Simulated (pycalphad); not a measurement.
## Phase fractions of Cu-15.45Y (at.%)

CALPHAD calculation (pycalphad, COST 507 light-alloy database (1999)), 1 atm. These are 1990s assessments: newer ones move some temperatures and phases. Phase fractions are per mole of atoms. Kinetics are ignored, which matters at the lower temperatures.

| T (K) | LIQUID | CU4Y | CU6Y |
|---|---|---|---|
| 1250 | 1.000 | - | - |
| 1150 | - | 0.130 | 0.870 |
| 1050 | - | 0.116 | 0.884 |
| 950 | - | 0.100 | 0.900 |
| 850 | - | 0.082 | 0.918 |
| 750 | - | 0.061 | 0.939 |
| 650 | - | 0.035 | 0.965 |
| 550 | - | 0.003 | 0.997 |

Database names, with the compositions (at.%) that they take in these runs: CU4Y: Cu 80 Y 20; CU6Y: Cu 85 Y 15.
